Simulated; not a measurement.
Input for the program: U-SVWN5/def2-TZVPP on NiH+, 2S+1 = 3, a spin state set in the input, which need not be the lowest, a point of a bond scan (R = 1.485 Å). Charge +1.

Input for the program:
```yaml
crystal:
  periodic: [false, false, false]
  atoms:
    - {symbol: Ni, position_ang: [0.00000000, 0.00000000, 0.00000000]}
    - {symbol: H, position_ang: [0.00000000, 0.00000000, 1.48489300]}
basis:
  gaussian:
    orbitals: def2-TZVPP
    pivot_positions_ang: [[0.00000000, 0.00000000, 0.00000000], [0.00000000, 0.00000000, 1.48489300]]
hamiltonian:
  xc: {name: SVWN5}
total_charge: 1
magnetization: {spin_polarized: true, initial_magnetization: 2}
output: {forces: true, orbitals: {seedname: ./end}}
```

Question: Give the final energy of this run.

Answer: -1505.8814 hartree.

Question: How many basis functions does it have, and what does it roughly cost on one machine?

Answer: 78 functions; around 7 core-seconds (rough).
